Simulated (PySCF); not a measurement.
Species: C4H10N (charge 0, doublet). It need not be the lowest isomer of its formula. 
Structure (B3LYP-D3(BJ)/def2-TZVP (unnamed code) minimum search):
```xyz
15

C     -0.4741     1.3989    -0.5280
C     -0.3860    -0.1168    -0.3637
C     -1.6986    -0.7032     0.1524
C      0.7724    -0.4973     0.5582
N      2.0499    -0.1033     0.0353
H      0.4730     1.8054    -0.8833
H     -0.7121     1.8767     0.4275
H     -1.2551     1.6720    -1.2400
H     -0.1676    -0.5559    -1.3430
H     -1.6484    -1.7916     0.2341
H     -2.5265    -0.4556    -0.5142
H     -1.9413    -0.3047     1.1417
H      0.7706    -1.5865     0.7367
H      0.6151    -0.0514     1.5568
H      2.7601    -0.3746     0.7229
```
Charge 0, spin multiplicity 2.

Dispersion corrections to the total energy (kcal/mol) from the dftd3 and dftd4 libraries through PySCF: D3(BJ) without and D4 with the three-body term, each with the damping fitted for the functional named.

```tsv
functional	D3(BJ)	D4
LC-wPBE	-6.15	?
PW6B95	-3.09	?
BHLYP	?	-6.68
HF	-51.30	-23.66
PBE0	-5.86	-5.24
CAM-B3LYP	-5.01	-5.20
revPBE	-18.01	-21.95
```

**Question.** Complete the blanks.

**Answer.** 
- LC-wPBE, D4: -6.86
- PW6B95, D4: -5.29
- BHLYP, D3(BJ): -8.59
